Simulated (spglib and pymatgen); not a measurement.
Space group I4/mmm (No. 139); a = 4.2209 Å, b = 4.2209 Å, c = 9.9369 Å, α = 90.00°, β = 90.00°, γ = 90.00°

```json
[
 {"atom": "Nd", "site": "2a", "symmetry": "4/mmm", "x": "0.0000", "y": "0.0000", "z": "0.0000"},
 {"atom": "Si", "site": "4e", "symmetry": "4mm", "x": "0.0000", "y": "0.0000", "z": "0.3806"},
 {"atom": "Pd", "site": "4d", "symmetry": "-4m2", "x": "0.0000", "y": "0.5000", "z": "0.2500"}
]
```

Question: What layers does a cut along (101) meet, and what is the surface unit cell?

Answer: Surface mesh 4.221 Å × 5.796 Å, angle 111.4°, area 22.79 Å². The stacking repeats (up to a lateral shift) every 3.885 Å. Layers (atoms within 0.1 Å grouped), per mesh:

```
layer  height (Å)  atoms  gap to next (Å)
-----  ----------  -----  ---------------
1            0.00     Pd             0.51
2            0.51     Si             0.93
3            1.44     Si             0.51
4            1.94     Pd             0.97
5            2.91     Nd             0.97
```

Coordinates from mp-4323 of the Materials Project (computed, not measured). (spglib and pymatgen; tolerance 0.01 Å.)
